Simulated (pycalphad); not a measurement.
CALPHAD calculation (pycalphad, COST 507 light-alloy database (1999)), 1 atm. These are 1990s assessments: newer ones move some temperatures and phases. Diffusion is slow at the low end, where real alloys seldom reach equilibrium.

Problem. How does the equilibrium phase assembly of Zr-0.5848Al (wt.%) change on cooling from 2300 K to 500 K?

Solution. 
| T (K) | phases above | phases below |
|---|---|---|
| 2103.5 | liquid | bcc + liquid |
| 2046.3 | bcc + liquid | bcc |
| 1152.6 | bcc | bcc + hcp |
| 1149.6 | bcc + hcp | hcp |
| 633.0 | hcp | ALZR3 + hcp |
Changes were sought between steps of 75 K, so a narrower field can be missed.

Database names, with the compositions (at.%) that they take in these runs: ALZR3: Zr 75 Al 25.
